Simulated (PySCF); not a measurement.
Gas-phase reaction: 2 AlCl₃ + 2 HCl + 2 N₂ + Al₂H₆ ⇌ 4 AlCl₂NH₂

Method: PySCF energies plus ideal-gas RRHO corrections (1 bar). † marks an energy on the PBE0/def2-TZVP geometry and frequencies; other levels use their own. MP2 freezes the core. 6-31G* has spherical d functions here. All species are closed-shell singlets. B3LYP is the form with VWN-RPA correlation. Al₂H₆, AlCl₂NH₂: computed as isolated molecules; such fragments, hydroxides, amides, oligomers or adducts are transient or little studied in the gas. MP2 isn't extrapolated to the basis-set limit; its ΔH°(298 K) is -618.2 kJ in def2-SVP and -724.8 kJ in def2-TZVPP. The harmonic model lacks anharmonicity and excited electronic states, which grow with temperature; levels with a mode under 35 cm⁻¹ are left out.

ΔH° and ΔS° at 298 K: B3LYP/6-31G* -648 kJ, -366 J/K; B3LYP/def2-TZVP† -687 kJ, -368 J/K; BLYP/def2-TZVP† -634 kJ, -368 J/K; MP2/def2-SVP† -618 kJ, -368 J/K; r2SCAN/def2-TZVP† -757 kJ, -368 J/K.

**Question.** With the heat capacities included, give log10 K (1 bar) at 500, 1600, 1800, 2000, 2500 K from B3LYP/6-31G*, B3LYP/def2-TZVP†, BLYP/def2-TZVP†, MP2/def2-SVP†, r2SCAN/def2-TZVP†.

**Answer.** 
| T (K) | B3LYP/6-31G* | B3LYP/def2-TZVP† | BLYP/def2-TZVP† | MP2/def2-SVP† | r2SCAN/def2-TZVP† |
|---|---|---|---|---|---|
| 500 | 48.6 | 52.6 | 47.1 | 45.4 | 59.9 |
| 1600 | 2.4 | 3.6 | 1.9 | 1.4 | 5.9 |
| 1800 | 0.1 | 1.2 | -0.3 | -0.8 | 3.2 |
| 2000 | -1.7 | -0.7 | -2.1 | -2.5 | 1.1 |
| 2500 | -5.0 | -4.2 | -5.3 | -5.7 | -2.7 |
